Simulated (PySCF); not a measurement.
Gas-phase reaction: 5 (CH₃)₃Si = vinylsilane + 3 C₃H₅ (allyl) + 4 CH₃SiH₃

Method: PySCF energies plus ideal-gas RRHO corrections (1 bar). † marks an energy on the PBE0/def2-TZVP geometry and frequencies; other levels use their own. Open shells (unrestricted): (CH₃)₃Si (multiplicity 2), C₃H₅ (allyl) (multiplicity 2); the rest are closed-shell singlets. (CH₃)₃Si: computed as isolated molecules; such fragments, hydroxides, amides, oligomers or adducts are transient or little studied in the gas.

PBE/def2-TZVP† gives ΔH°(298 K) = 385 kJ.

Task: What do PBE/def2-SVP, PBE0/def2-SVP†, BLYP/def2-TZVP† give?

Result: PBE/def2-SVP: 360 kJ; PBE0/def2-SVP†: 391 kJ; BLYP/def2-TZVP†: 210 kJ. For scale, ΔH°(298 K) is 385 kJ at this level, 342 kJ at ωB97M-V/def2-TZVP†, and runs from -170 to 503 kJ over the 19 levels computed.
